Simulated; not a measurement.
Input:

```yaml
crystal:
  lattice:
    - [3.42289, 0.00000, 0.00000]
    - [0.00000, 3.42289, 0.00000]
    - [0.00000, 0.00000, 3.42289]
  atoms:
    - { symbol: Mg, position: [0.00000, 0.00000, 0.00000] }
    - { symbol: Se, position: [0.50000, 0.50000, 0.50000] }
```

What is the symmetry of this crystal? Give space group, standard cell and sites.

Cubic, point group m-3m, Pearson symbol cP2, CsCl type structure; the primitive cell holds 2 atoms. Sites, in one of the equivalent choices of origin:

Space group Pm-3m (No. 221); a = b = c = 3.4229 Å, α = β = γ = 90.00°

```tsv
atom	site	symmetry	x	y	z
Mg	1a	m-3m	0.0000	0.0000	0.0000
Se	1b	m-3m	0.5000	0.5000	0.5000
```

Cell and atoms are relaxed ones (HSE06, not spin-polarised, no dispersion term). This is a model phase: the elements were set into a structure type, and it need not exist. (spglib and pymatgen; tolerance 0.01 Å.)
